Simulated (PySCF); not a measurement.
Si(H)2(Cl)(OH) (ClH₃OSi), SMILES O[SiH2]Cl. Geometry: r2SCAN-D4/def2-TZVP. The values are those of a single conformer.

Computed equilibrium geometry at r2SCAN-D4/def2-TZVP (PySCF confirms it by a frequency run) as a Z-matrix (one conformer of several):
```
Si
O 1 1.6345
H 2 0.9613 1 118.38
H 1 1.4729 2 106.03 3 179.68
H 1 1.4801 4 112.63 2 -122.97
Cl 1 2.0583 4 108.70 5 -117.14
```
Charge 0, spin multiplicity 1.
